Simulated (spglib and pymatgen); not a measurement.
The cell below is in an arbitrary setting: basis, origin, orientation and order of atoms are not standard.

```xyz
40
Lattice="-3.6154 5.9743 -6.2129 1.7625 5.6213 -17.3824 -2.3831 -6.1636 -0.9527" Properties=species:S:1:pos:R:3 pbc="T T T"
F     -3.8102     5.2179   -17.5954
F     -3.4458     0.5321    -9.8924
F     -0.7078     4.0165   -17.5833
F     -4.5733     2.0213    -6.5342
F     -0.1000     2.0543   -15.2146
F     -1.8043     9.5346   -22.7283
F     -1.6996    -1.1141   -14.1099
F     -2.5674     6.3379   -11.6670
F     -1.8260     4.1056   -12.9527
F     -0.4985     4.7180   -10.7790
F     -2.4465     5.7637   -22.1279
F     -2.0545     1.5651    -5.4663
F     -0.3157    -0.1821    -0.9217
F     -0.9362     1.4759   -10.0969
F     -2.6622     3.5273    -7.8350
F     -2.2638     0.8636   -12.2706
K     -2.7821     3.2988   -10.4741
K     -2.4695     4.4421   -19.8090
K     -3.7758    -0.4031    -7.4332
K     -1.3696    -0.1789   -16.5691
K      0.0199     2.2828   -12.5755
K     -0.3186     1.8112    -7.5219
K     -0.2928     1.1395    -3.2406
K     -2.4437     3.7704   -15.5277
O     -1.3479     7.0736   -20.2074
O     -1.5858     6.2584   -14.3380
O     -1.0807     8.4922   -20.4476
O     -2.3177    -2.1570    -5.7139
O     -3.2576     1.2069   -14.6593
O     -1.5283     8.0787   -16.8256
O     -2.8277     1.5749   -18.2884
O     -1.2340    -2.4971    -6.2240
O     -1.1765    -0.6768    -8.7116
O     -1.8878    -1.7890    -9.3430
O     -1.6815    -2.9107    -2.6020
O     -1.4143    -1.4920    -2.8422
Ti    -0.8516    -2.0637    -1.0989
Ti    -1.9106     7.6453   -21.9507
Ti    -1.7949    -0.2494   -10.4772
Ti    -0.9673     5.8310   -12.5724
```

### Question
What is the symmetry of this crystal? Give space group, standard cell and sites.

### Answer
Monoclinic, point group 2/m, Pearson symbol mS80; the primitive cell holds 40 atoms. Sites, in one of the equivalent choices of origin:

Space group C2/c (No. 15); a = 17.461 Å, b = 6.677 Å, c = 12.402 Å, α = 90.00°, β = 116.22°, γ = 90.00°

```tsv
atom	site	symmetry	x	y	z
K	8f	1	0.1911	0.2322	0.3369
K	8f	1	0.0650	0.7431	0.1362
Ti	8f	1	0.1700	0.1701	0.0338
O	8f	1	0.0806	0.1584	0.0838
O	8f	1	0.1075	0.3637	0.0770
O	8f	1	0.0261	0.3600	0.3041
F	8f	1	0.4032	0.3260	0.1346
F	8f	1	0.2310	0.4204	0.0159
F	8f	1	0.2610	0.1378	0.1924
F	8f	1	0.1569	0.1225	0.5272
```

Structure: Materials Project mp-726681, relaxed with DFT. Analysis: spglib and pymatgen, 0.01 Å.
